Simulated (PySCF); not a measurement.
Gas-phase reaction: GaBr3 + Ga2H6 → 3 H2 + 3 GaBr

Energies from PySCF, thermal terms from the rigid-rotor harmonic-oscillator model, ideal gas at 1 bar. † marks an energy on the PBE0/def2-TZVP geometry and frequencies. CCSD(T) freezes the core. All species are closed-shell singlets. Br, Ga: all electrons, no relativistic terms. Ga2H6: computed as isolated molecules; such fragments, hydroxides, amides, oligomers or adducts are transient or little studied in the gas. CCSD(T) isn't extrapolated to the basis-set limit; its ΔH°(298 K) is 112.2 kJ in def2-SVP and 124.2 kJ in def2-TZVPP. The harmonic model lacks anharmonicity and excited electronic states, which grow with temperature; levels with a mode under 35 cm⁻¹ are left out. Soft modes under 120 cm⁻¹ make the harmonic entropy rough for GaBr3.

| level | ΔE electronic, kJ | ΔH°(298 K), kJ | ΔS°(298 K), J/K | ΔG°(800 K), kJ |
|---|---|---|---|---|
| CCSD(T)/def2-SVP† | 128 | 112 | 489 | -283 |
| CCSD(T)/def2-TZVPP† | 140 | 124 | 489 | -271 |
| M06-2X/def2-TZVP† | 87 | 71 | 489 | -324 |
| LDA/def2-TZVP† | 212 | 196 | 489 | -199 |
| ωB97X-V/def2-TZVP† | 140 | 124 | 489 | -271 |
ΔH° is lowest at M06-2X/def2-TZVP† and highest at LDA/def2-TZVP†. No reference value is set beside these.
